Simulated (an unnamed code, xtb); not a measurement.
One start relaxed at several levels (xtb for GFN2-xTB, else the unnamed code in def2-TZVP; the unnamed code runs restricted): [C4H9Si]+ (intended: bonds 1 C–C, 9 C–H, 3 C–Si), torsions set: C1-C2-Si3-C4 = 90 deg, C4-Si3-C5-H12 = -60 deg.

```xyz
14

C      0.3957     1.5840    -1.8663
C     -0.5062     1.1262    -0.9979
Si    -0.1829    -0.2045     0.2696
C      0.4365     0.3191     1.9633
C     -0.4398    -2.0181    -0.1485
H      1.4088     1.2199    -1.9126
H      0.1443     2.3642    -2.5712
H     -1.5020     1.5587    -1.0126
H     -0.2267    -0.0228     2.7559
H      1.4178    -0.1070     2.1733
H      0.5257     1.4019     2.0510
H      0.4897    -2.5821    -0.0580
H     -0.8000    -2.1543    -1.1679
H     -1.1609    -2.4848     0.5220
```
Charge +1, spin multiplicity 1.

Saddle points are followed down their imaginary modes. Bonds are judged by distance (1.2 times the sum of covalent radii, 1.32 for bridging hydrogen, 1.5 where pieces are held stiffly; atoms across a flat four-ring of two O, N, S or halogen bridges, and doubly bridged s-block atoms, are not joined).

| level | first stationary point | lowering from it (kcal/mol) | final structure | point group | C–C bonds (Å) | C–Si bonds (Å) | C–H bonds (Å) | lowest mode (cm⁻¹) | rough cost (core-s, shared machine) |
|---|---|---|---|---|---|---|---|---|---|
| GFN2-xTB | saddle of order 2, 59i, 48i cm⁻¹ (smaller imaginary values count as noise) | 1.4 | same bonds | C1 | 1.334 | 1.868 to 1.880 | 1.078 to 1.091 | 20 | - |
| PBE | minimum | 0.0 | same bonds | C1 | 1.352 | 1.815 to 1.838 | 1.093 to 1.107 | 40 | 800 |
| PBE0 | minimum | 0.0 | same bonds | C1 | 1.342 | 1.802 to 1.827 | 1.086 to 1.099 | 46 | 1000 |
